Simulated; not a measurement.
The lowest singlet and triplet of H4Si2 (SMILES [SiH2]=[SiH2]); geometries from B3LYP-D3(BJ)/def2-TZVP, each state relaxed from the structure named, with no frequency check.
Singlet (charge 0, multiplicity 1):
| atom | x (Å) | y (Å) | z (Å) |
|---|---|---|---|
| Si | -1.0632 | -0.0337 | 0.1832 |
| Si | 1.0632 | 0.0337 | -0.1832 |
| H | -1.8786 | 1.1724 | -0.0738 |
| H | -1.8023 | -1.2861 | -0.0831 |
| H | 1.8786 | -1.1724 | 0.0738 |
| H | 1.8023 | 1.2861 | 0.0831 |
Triplet (charge 0, multiplicity 3):
```xyz
6

Si    -1.1413    -0.2068    -0.0705
Si     1.1423     0.2069    -0.0507
H     -1.9424     1.0251    -0.2825
H     -1.6884    -0.9463     1.1007
H      1.9470    -1.0244    -0.2526
H      1.6696     0.9432     1.1317
```

| level | gap E(singlet) − E(triplet), adiabatic (kcal/mol) | cost |
|---|---|---|
| R-HF/cc-pV(D+d)Z | -0.42 | - |
| U-SVWN5/def2-TZVPP | -27.89 | ×0.9 |
| R-PBE/def2-TZVPP | -21.71 | ×1 |
| U-PBE/def2-TZVPP | -21.71 | ×1 |
| U-B3LYP/def2-TZVPP | -21.64 | ×2 |
| R-PBE0/def2-TZVPP | -18.47 | ×2 |
| U-PBE0/def2-TZVPP | -18.47 | ×3 |
| U-wB97M-V/def2-TZVPP | -23.49 | ×8 |
| R-B2PLYP/def2-TZVPP | -22.21 | ×3 |
| U-B2PLYP/def2-TZVPP | -21.57 | ×6 |
| U-MP2/cc-pV(T+d)Z (spin-contaminated) | -14.10 | - |
| U-SCS-MP2/cc-pV(D+d)Z (spin-contaminated) | -12.95 | - |
| U-CCSD/cc-pV(D+d)Z (spin-contaminated) | -18.91 | - |
| U-CCSD/cc-pV(T+d)Z (spin-contaminated) | -19.60 | - |
| R-CCSD(T)/cc-pV(D+d)Z | -22.18 | ×1 |
| U-CCSD(T)/cc-pV(D+d)Z (spin-contaminated) | -21.22 | ×2 |
| SA-CASSCF(2,2)/cc-pV(D+d)Z | -16.67 | - |
| SA-CASSCF(2,2)/cc-pV(T+d)Z | -16.40 | - |
| SC-NEVPT2 on SA-CASSCF(2,2)/cc-pV(D+d)Z | -23.91 | - |
| FIC-MRCISD+Q on SA-CASSCF(2,2)/cc-pV(T+d)Z | -22.94 | - |

The rows run from -27.89 (U-SVWN5/def2-TZVPP) to -0.42 kcal/mol (R-HF/cc-pV(D+d)Z). The 6 U-functionals in def2-TZVPP without D3 or D4 span 9.41, from U-SVWN5 to U-PBE0.

A positive gap puts the triplet lower; no zero-point energy. R- takes a restricted singlet. U- takes an unrestricted singlet (broken symmetry where lower, unprojected). The triplet is unrestricted in single-reference levels. Active spaces average the two states.

Frozen-core correlation.

Doubts at one or more of the structures used: a restricted determinant that unrestricted orbitals would lower (R-HF/cc-pV(D+d)Z, R-B2PLYP/def2-TZVPP, R-CCSD(T)/cc-pV(D+d)Z); T1 above 0.05 (U-CCSD/cc-pV(D+d)Z (spin-contaminated), U-CCSD/cc-pV(T+d)Z (spin-contaminated), U-CCSD(T)/cc-pV(D+d)Z (spin-contaminated)).

The values were computed with an electronic-structure code.

Costs are rough ratios of core time to R-PBE/def2-TZVPP (about 4 s over the structures, on one shared machine); a dash marks a level with no comparable run of its own.
